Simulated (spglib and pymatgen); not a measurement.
## LiSc(WO$_{4}$)$_{2}$ in C2/c

Space group C2/c (No. 15); a = 9.6661 Å, b = 11.6083 Å, c = 5.0747 Å, α = γ = 90.00°, β = 91.30°

```
atom  site  symmetry       x       y       z
----  ----  --------  ------  ------  ------
Li      4e         2  0.0000  0.3329  0.2500
Sc      4e         2  0.0000  0.1682  0.7500
W       8f         1  0.2532  0.0862  0.2473
O       8f         1  0.1216  0.1828  0.0967
O       8f         1  0.1406  0.0568  0.5649
O       8f         1  0.1229  0.6899  0.1132
O       8f         1  0.1472  0.4487  0.0646
```

Question: Decompose the zone-centre vibrations into irreducible representations and say which are IR or Raman active.

Answer: Point group 2/m, 24 atoms in the primitive cell, 72 modes. Γ = 17Ag + 19Bg + 17Au + 19Bu. Acoustic: Au + 2Bu. IR active: 16Au + 17Bu. Raman active: 17Ag + 19Bg. Silent: none. (Labels as in phonopy's character tables, standard setting.)

Structure: Materials Project mp-1211126, relaxed with DFT. Worked out with spglib and pymatgen to 0.01 Å.
